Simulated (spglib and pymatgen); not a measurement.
**In2Ag2GeSe6 in Cc**

Space group Cc (No. 9); a = 13.008 Å, b = 7.685 Å, c = 12.947 Å, α = 90.00°, β = 109.41°, γ = 90.00°

```csv
atom,site,symmetry,x,y,z
In,4a,1,0.0907,0.5923,0.4357
In,4a,1,0.2695,0.5643,0.2379
Ag,4a,1,0.1091,0.0920,0.2446
Ag,4a,1,0.4065,0.2085,0.0812
Ge,4a,1,0.3368,0.2662,0.4947
Se,4a,1,0.1447,0.2546,0.4465
Se,4a,1,0.0973,0.7405,0.2518
Se,4a,1,0.4127,0.5126,0.4380
Se,4a,1,0.4128,0.2384,0.6875
Se,4a,1,0.2171,0.2698,0.1243
Se,4a,1,0.3849,0.0146,0.4130
```

Problem. Generate every atomic position in the conventional cell.

Solution. 44 atoms, in fractional coordinates:

```csv
atom,x,y,z
In,0.0907,0.4077,0.9357
In,0.0907,0.5923,0.4357
In,0.5907,0.0923,0.4357
In,0.5907,0.9077,0.9357
In,0.2695,0.4357,0.7379
In,0.2695,0.5643,0.2379
In,0.7695,0.0643,0.2379
In,0.7695,0.9357,0.7379
Ag,0.1091,0.0920,0.2446
Ag,0.1091,0.9080,0.7446
Ag,0.6091,0.4080,0.7446
Ag,0.6091,0.5920,0.2446
Ag,0.4065,0.2085,0.0812
Ag,0.4065,0.7915,0.5812
Ag,0.9065,0.2915,0.5812
Ag,0.9065,0.7085,0.0812
Ge,0.3368,0.2662,0.4947
Ge,0.3368,0.7338,0.9947
Ge,0.8368,0.2338,0.9947
Ge,0.8368,0.7662,0.4947
Se,0.1447,0.2546,0.4465
Se,0.1447,0.7454,0.9465
Se,0.6447,0.2454,0.9465
Se,0.6447,0.7546,0.4465
Se,0.0973,0.2595,0.7518
Se,0.0973,0.7405,0.2518
Se,0.5973,0.2405,0.2518
Se,0.5973,0.7595,0.7518
Se,0.4127,0.4874,0.9380
Se,0.4127,0.5126,0.4380
Se,0.9127,0.0126,0.4380
Se,0.9127,0.9874,0.9380
Se,0.4128,0.2384,0.6875
Se,0.4128,0.7616,0.1875
Se,0.9128,0.2616,0.1875
Se,0.9128,0.7384,0.6875
Se,0.2171,0.2698,0.1243
Se,0.2171,0.7302,0.6243
Se,0.7171,0.2302,0.6243
Se,0.7171,0.7698,0.1243
Se,0.3849,0.0146,0.4130
Se,0.3849,0.9854,0.9130
Se,0.8849,0.4854,0.9130
Se,0.8849,0.5146,0.4130
```

Coordinates from mp-505607 of the Materials Project (computed, not measured). (spglib and pymatgen; tolerance 0.01 Å.)
